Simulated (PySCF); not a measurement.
C4H5BO2, SMILES C=CB1OCC1=O. The structure is a stationary point at PBE-D3(BJ)/def2-SVP. The structure was generated by enumeration, and PubChem lists no compound with its InChIKey, so it may never have been made. The values are those of a single conformer.

Calculation: PBE-D3(BJ)/def2-SVP (PySCF).

Harmonic wavenumbers (cm⁻¹): 94, 109, 177, 239, 348, 460, 475, 609, 657, 674, 885, 902, 957, 966, 979, 1010, 1112, 1133, 1204, 1240, 1329, 1392, 1431, 1625, 1835, 2973, 3048, 3055, 3078, 3153. Rotational constants (GHz): 4.313, 2.174, 1.460; symmetry number 1.

**Question.** Work out the zero-point energy and the ideal-gas rigid-rotor harmonic-oscillator thermochemistry at 298.15 K and 1 atm.

**Answer.** ZPE = ½ Σ hcν = ½ × 37147 cm⁻¹ = 53.10 kcal/mol. H − E(el) = 58.12 kcal/mol. Entropy in cal/(mol K): translation 39.59, rotation 27.55, vibration 15.80, total 82.95. G − E(el) = 33.39 kcal/mol. Cp = 26.47 cal/(mol K). Modes under 150 cm⁻¹ make the vibrational entropy uncertain.
